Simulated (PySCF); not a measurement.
Computed with PBE-D3(BJ)/def2-TZVP // B3LYP-D3(BJ)/def2-SVP in PySCF. All species are isolated molecules in the gas phase. One relaxed conformer stands for a flexible species; it need not be the lowest. Excitations are Tamm–Dancoff values on a coarser integration grid. The basis has no diffuse functions, so Rydberg states are missing or too high.

Reference species (SMILES): `c1(F)cc(B)c2cccnc2c1` (neutral, multiplicity 1).

```json
{
 "T1 excitation (TDA)": "2.58 eV",
 "S1 excitation (TDA)": "2.73 eV",
 "S1 oscillator strength": "0.000"
}
```

Changed species: `Bc1cc(F)c2ncccc2c1`.

**Question.** Give the shifts of the T1 excitation (TDA), S1 excitation (TDA) and S1 oscillator strength.

**Answer.** the T1 excitation (TDA) falls by 0.11 eV, to 2.47 eV; the S1 excitation (TDA) increases by 0.21 eV, to 2.94 eV; the S1 oscillator strength is nearly the same.
